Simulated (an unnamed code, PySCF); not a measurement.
Noncovalent pair: AsH3 (SMILES [AsH3]) (first 4 atoms) with C3H8 (SMILES CCC); geometry from B3LYP-D3(BJ)/def2-TZVP, rigid monomers moved along the line of their centres of mass till As1···C6 is 3.37 Å.
(charge 0, multiplicity 1):
```xyz
15

As    -0.338    -0.141    -0.373
H      0.044     0.014    -1.842
H      0.729    -1.207    -0.149
H      0.609     0.975     0.051
C      0.620    -0.843     4.292
C      0.131    -0.284     2.959
C     -0.714     0.976     3.119
H      1.222    -1.742     4.154
H      1.232    -0.109     4.823
H     -0.221    -1.100     4.941
H     -0.453    -1.048     2.437
H      0.991    -0.067     2.319
H     -1.062     1.352     2.155
H     -1.595     0.781     3.736
H     -0.143     1.773     3.602
```

Counterpoise-corrected where a basis set is named; no monomer relaxation.

Frozen-core correlation. Filled d and f shells under p-block atoms count as core. Rows in 6-31G* carry no dispersion term and start afresh at each structure (6-31G* with six Cartesian d functions); the Pople sets are all-electron and without relativity. MP2/6-31G* freezes PySCF's default core, which leaves 3d correlated.

Programs: the unnamed code with Gaussian orbitals; PySCF for 6-31G* rows. Each number belongs to the level named beside it.

Question: What interaction energy does MP2/6-31G* give?

Answer: 77 meV

Question: What is the computed interaction energy (CCSD(T)/aug-cc-pVDZ)?

Answer: 11 meV

Question: What is the computed interaction energy (B3LYP/6-31G*)?

Answer: 115 meV
